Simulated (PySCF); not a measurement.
Gas-phase reaction: 2 H₂SiNH + N₂H₂ = 4 N + 2 SiH₄

Energies from PySCF, thermal terms from the rigid-rotor harmonic-oscillator model, ideal gas at 1 bar. † marks an energy on the PBE0/def2-TZVP geometry and frequencies; other levels use their own. CCSD(T) freezes the core. Open shells (unrestricted): N (multiplicity 4); the rest are closed-shell singlets. H₂SiNH: computed as isolated molecules; such fragments, hydroxides, amides, oligomers or adducts are transient or little studied in the gas. CCSD(T) isn't extrapolated to the basis-set limit; its ΔH°(298 K) is 1156.7 kJ in def2-SVP and 1296.3 kJ in def2-TZVPP. The harmonic model lacks anharmonicity and excited electronic states, which grow with temperature; levels with a mode under 35 cm⁻¹ are left out. Warning, large T1 diagnostic: H₂SiNH (CCSD(T)/def2-SVP†).

ΔH° and ΔS° at 298 K: CCSD(T)/def2-SVP† 1157 kJ, 313 J/K; PBE/def2-TZVP† 1596 kJ, 313 J/K; PBE0/def2-TZVP 1416 kJ, 313 J/K; r2SCAN/def2-TZVP† 1376 kJ, 313 J/K.

### Question
With the heat capacities included, give log10 K (1 bar) at 500, 1000, 1200, 1600, 2500 K from CCSD(T)/def2-SVP†, PBE/def2-TZVP†, PBE0/def2-TZVP, r2SCAN/def2-TZVP†.

### Answer
| T (K) | CCSD(T)/def2-SVP† | PBE/def2-TZVP† | PBE0/def2-TZVP | r2SCAN/def2-TZVP† |
|---|---|---|---|---|
| 500 | -104.3 | -150.2 | -131.3 | -127.2 |
| 1000 | -43.3 | -66.3 | -56.9 | -54.8 |
| 1200 | -33.1 | -52.3 | -44.4 | -42.7 |
| 1600 | -20.3 | -34.6 | -28.7 | -27.5 |
| 2500 | -6.3 | -15.5 | -11.7 | -10.9 |
